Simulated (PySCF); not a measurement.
Gas-phase reaction: CH₃SiH + H₂ + (CH₃)₃SiH ⇌ 2 ethylsilane

Energies from PySCF, thermal terms from the rigid-rotor harmonic-oscillator model, ideal gas at 1 bar. † marks an energy on the PBE0/def2-TZVP geometry and frequencies; other levels use their own. MP2 and CCSD(T) freeze the core. 6-31G* has spherical d functions here. All species are closed-shell singlets. B3LYP is the form with VWN-RPA correlation. CH₃SiH: computed as isolated molecules; such fragments, hydroxides, amides, oligomers or adducts are transient or little studied in the gas. MP2 isn't extrapolated to the basis-set limit. CCSD(T) isn't extrapolated to the basis-set limit.

```
level               ΔH°(298 K), kJ
------------------  --------------
B3LYP/6-31G*                  -143
B3LYP/def2-TZVP†               [?]
BLYP/def2-TZVP†                [?]
CCSD(T)/def2-SVP†             -160
MP2/def2-TZVPP†               -140
PBE0/def2-TZVP                 [?]
LDA/def2-TZVP†                 [?]
ωB97M-V/def2-TZVP†            -127
```

### Question
Some entries are withheld; supply them.

### Answer

- B3LYP/def2-TZVP†, ΔH°(298 K), kJ: -129
- BLYP/def2-TZVP†, ΔH°(298 K), kJ: -114
- PBE0/def2-TZVP, ΔH°(298 K), kJ: -143
- LDA/def2-TZVP†, ΔH°(298 K), kJ: -160
